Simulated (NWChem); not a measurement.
|  | SMILES | formula | geometry optimised at |
|---|---|---|---|
| A | C(=C)O[SiH3] | C2H6OSi | PBE0/def2-SVP |
| B | I | HI | PBE0/def2-SVP |
| C | Nc1ccccc1 | C6H7N | PBE0/def2-SVP |
| D | Clc1ccccc1 | C6H5Cl | PBE0/def2-SVP |

**Question.** Rank by dipole moment, lowest first, as NWChem gives it at B3LYP/def2-SVP; def2 core potentials past Kr. Flexible species stand in one conformer each, which need not be the lowest.

**Answer.** B (0.59 D), A (1.14 D), D (1.46 D), C (1.90 D)
